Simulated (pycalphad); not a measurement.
**Effect of Cu content in Zn-Cu**

CALPHAD calculation (pycalphad, COST 507 light-alloy database (1999)), 1 atm. These are 1990s assessments: newer ones move some temperatures and phases. Phase fractions are per mole of atoms. Diffusion is slow at the low end, where real alloys seldom reach equilibrium.

| alloy | liquidus (°C) | first solid | solidus (°C) | phases at 77 °C |
|---|---|---|---|---|
| Zn-1.614Cu (wt.%) | 421 | hcp (Zn) | 421 | hcp (Zn) 0.90, hcp 0.10 |
| Zn-3.22Cu (wt.%) | 472 | hcp | 421 | hcp (Zn) 0.79, hcp 0.21 |
| Zn-4.837Cu (wt.%) | 508 | hcp | 421 | hcp (Zn) 0.68, hcp 0.32 |
| Zn-6.456Cu (wt.%) | 536 | hcp | 421 | hcp (Zn) 0.57, hcp 0.43 |

In Cu-Zn the hcp model also describes the ε phase near CuZn₄.
